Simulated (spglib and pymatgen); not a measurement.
# CaTiFe(PO$_{4}$)$_{3}$ in R3c

Space group R3c, hexagonal axes (No. 161); a = b = 8.6638 Å, c = 21.9409 Å, α = β = 90.00°, γ = 120.00°

| atom | site | symmetry | x | y | z |
|---|---|---|---|---|---|
| Ca | 6a | 3. | 0.0000 | 0.0000 | 0.4978 |
| Ti | 6a | 3. | 0.0000 | 0.0000 | 0.1475 |
| Fe | 6a | 3. | 0.0000 | 0.0000 | 0.3523 |
| P | 18b | 1 | 0.0001 | 0.2910 | 0.2508 |
| O | 18b | 1 | 0.1989 | 0.0114 | 0.3082 |
| O | 18b | 1 | 0.1879 | 0.1623 | 0.0839 |
| O | 18b | 1 | 0.1674 | 0.1888 | 0.4156 |
| O | 18b | 1 | 0.0141 | 0.1938 | 0.1924 |

**Question.** How many optical modes are there at Γ, of which symmetry, and which show in IR and Raman spectra?

**Answer.** Point group 3m, 36 atoms in the primitive cell, 108 modes. Γ = 18A1 + 18A2 + 36E. Acoustic: A1 + E. IR active: 17A1 + 35E. Raman active: 17A1 + 35E. Silent: 18A2. (Labels as in phonopy's character tables, standard setting.)

Coordinates from mp-39160 of the Materials Project (computed, not measured). By spglib and pymatgen, symprec 0.01 Å.
